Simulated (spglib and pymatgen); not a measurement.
Film: Eu(AlGa)2, I4/mmm (No. 139), a = b = 4.2723 Å, c = 10.9612 Å, α = β = γ = 90.00°.

Substrate: ZnO, P6₃mc (No. 186), a = b = 3.2373 Å, c = 5.2221 Å, α = β = 90.00°, γ = 120.00°; face (110).

Problem. How well do low-index faces of Eu(AlGa)2 match ZnO (110)? Give a small common cell within about 3 % in length and 1 % in angle.

Solution. This is not unique; one that fits is lattice matching after Zur and McGill, cells up to 250 Å², about 3 % in length and 1 % in angle, strain as put on the film; geometry alone, chemistry at the interface ignored.

```tsv
film face	film meshes	substrate meshes	area (Å²)	side 1 (Å)	side 2 (Å)	angle (°)	strain 1 (%)	strain 2 (%)
(001)	none	–	–	–	–	–	–	–
(100)	5	8	234.3	11.21	20.89	90.0	+2.3	-2.2
(110)	7	8	234.3	11.21	21.63	75.0	+2.3	-1.0
(101)	none	–	–	–	–	–	–	–
```

ZnO: The structure is the DFT-relaxed one (GGA, GGA+U or r2SCAN) of Materials Project entry mp-2133.

Structure: Materials Project mp-20867, relaxed with DFT. (spglib and pymatgen; tolerance 0.01 Å.)
